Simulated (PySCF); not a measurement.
Gas-phase reaction: H3SiNH2 + N + H = SiH2(NH2)2

Method: PySCF energies (xtb for GFN2) plus ideal-gas RRHO corrections (1 bar). † marks an energy on the PBE0/def2-TZVP geometry and frequencies; other levels use their own. CCSD(T) freezes the core. Open shells (unrestricted): N (multiplicity 4), H (multiplicity 2); the rest are closed-shell singlets. GFN2 has no spin-polarisation term. No R ln 2 is added for the mirror-image form of SiH2(NH2)2. H3SiNH2, SiH2(NH2)2: computed as isolated molecules; such fragments, hydroxides, amides, oligomers or adducts are transient or little studied in the gas. CCSD(T) isn't extrapolated to the basis-set limit; its ΔH°(298 K) is -696.6 kJ in def2-SVP and -756.1 kJ in def2-TZVPP. The harmonic model lacks anharmonicity and excited electronic states, which grow with temperature; levels with a mode under 35 cm⁻¹ are left out. Internal rotation in H3SiNH2, SiH2(NH2)2 is treated as a harmonic vibration of one conformer, which makes the entropy rough.

ΔH° and ΔS° at 298 K: CCSD(T)/def2-SVP† -697 kJ, -243 J/K; CCSD(T)/def2-TZVPP† -756 kJ, -243 J/K; GFN2-xTB -1138 kJ, -241 J/K; HF/def2-TZVP† -473 kJ, -243 J/K; PBE/def2-TZVP† -813 kJ, -243 J/K; PBE0/def2-QZVP† -793 kJ, -243 J/K.

Q: With the heat capacities included, give log10 K (1 bar) at 500, 1200, 1800, 2000, 2500 K from CCSD(T)/def2-SVP†, CCSD(T)/def2-TZVPP†, GFN2-xTB, HF/def2-TZVP†, PBE/def2-TZVP†, PBE0/def2-QZVP†.

A: 
```tsv
T (K)	CCSD(T)/def2-SVP†	CCSD(T)/def2-TZVPP†	GFN2-xTB	HF/def2-TZVP†	PBE/def2-TZVP†	PBE0/def2-QZVP†
500	60.0	66.2	106.3	36.6	72.2	70.1
1200	17.3	19.9	36.5	7.5	22.3	21.4
1800	7.0	8.8	19.9	0.5	10.4	9.8
2000	5.0	6.6	16.6	-0.8	8.0	7.5
2500	1.3	2.6	10.6	-3.4	3.7	3.3
```
